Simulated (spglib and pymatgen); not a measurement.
# SbPdS in P2₁3

Space group P2₁3 (No. 198); a = b = c = 6.2750 Å, α = β = γ = 90.00°

```
atom  site  symmetry       x       y       z
----  ----  --------  ------  ------  ------
Sb      4a       .3.  0.3796  0.3796  0.3796
Pd      4a       .3.  0.0102  0.0102  0.0102
S       4a       .3.  0.6103  0.6103  0.6103
```

Question: Which tensor components does the point group allow?

Answer: 
| Quantity | Value |
|---|---|
| Point group | 23 |
| Centre of inversion | no |
| Chiral (Sohncke) group | yes |
| Spontaneous polarisation | forbidden |
| Dielectric tensor | 1 independent; non-zero ε11, ε22, ε33 |
| Piezoelectric tensor | 1 independent; non-zero d14, d25, d36 |
| Elastic tensor | 3 independent; non-zero C11, C12, C13, C22, C23, C33, C44, C55, C66 |

(Cartesian frame: a along x, b in the xy plane; Voigt indices.)

Coordinates from mp-1102284 of the Materials Project (computed, not measured). Worked out with spglib and pymatgen to 0.01 Å.
